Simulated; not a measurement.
H2AlFN, SMILES `[NH2][Al-][F]` (lower singlet) (charge -1, multiplicity 1). This singlet lies 1.74 eV below the relaxed triplet at the level frozen-core CCSD(T)/aug-cc-pVTZ // PBE0-D3(BJ)/def2-TZVPD.

Level of theory: frozen-core CCSD(T)/aug-cc-pVQZ // PBE0-D3(BJ)/def2-TZVPD.

Input for the program:
```yaml
crystal:
  periodic: [false, false, false]
  atoms:
    - { symbol: N, position_ang: [-0.658103, -0.023437, -0.003404] }
    - { symbol: Al, position_ang: [0.95377, -0.916253, 0.059485] }
    - { symbol: F, position_ang: [2.036931, 0.435746, -0.010593] }
    - { symbol: H, position_ang: [-0.772612, 0.98185, -0.062381] }
    - { symbol: H, position_ang: [-1.559988, -0.477906, 0.016896] }
basis:
  gaussian: { orbitals: aug-cc-pVQZ }
correlation:
  method: ccsd_t
total_charge: -1
```

Output:

```
Functional definition: HF
2037 factors; integrals over basis functions are off by at most 7.7e-4 eV
mean field evaluation 1: about -10805.6635 eV, gradient 2.4e1 eV
mean field evaluation 2: about -10805.6639 eV, gradient 2.4e1 eV
mean field evaluation 4: about -10807.2130 eV, gradient 2.9e0 eV
mean field evaluation 8: about -10807.2644 eV, gradient 1.2e-3 eV
mean field evaluation 16: about -10807.2604 eV, gradient 5.6e-1 eV
mean field -10807.26436318 eV, -397.1596399199 hartree, gradient 3.6e-6 eV, S^2 0.000000; 0 other end points of the search recorded, 0 dependent functions left out; unrestricted orbitals would lower it
7 core orbitals not correlated
reference -10807.26436318 eV, -397.1596399199 hartree; 9, 9 occupied and 320, 320 virtual orbitals, 2037 factors
second order -16.67109558 eV of doubles, -0.00000000 eV of singles
cycle   1  -16.38719768 eV  change    2.8e-1 eV  update   9.8e-2
cycle   2  -16.76719168 eV  change   -3.8e-1 eV  update   3.6e-2
cycle   3  -16.87756739 eV  change   -1.1e-1 eV  update   2.0e-2
cycle   4  -16.85829628 eV  change    1.9e-2 eV  update   6.0e-3
cycle   5  -16.85159588 eV  change    6.7e-3 eV  update   2.9e-3
cycle   6  -16.85347058 eV  change   -1.9e-3 eV  update   1.4e-3
cycle   7  -16.85355109 eV  change   -8.1e-5 eV  update   5.6e-4
cycle   8  -16.85316941 eV  change    3.8e-4 eV  update   2.3e-4
cycle   9  -16.85313469 eV  change    3.5e-5 eV  update   9.4e-5
cycle  10  -16.85325220 eV  change   -1.2e-4 eV  update   3.8e-5
cycle  11  -16.85319008 eV  change    6.2e-5 eV  update   1.8e-5
cycle  12  -16.85319074 eV  change   -6.7e-7 eV  update   7.1e-6
perturbative correction -0.65921375 eV, -0.0242256586 hartree
Total energy: -10824.77676767 eV, -397.8032089147 hartree
```
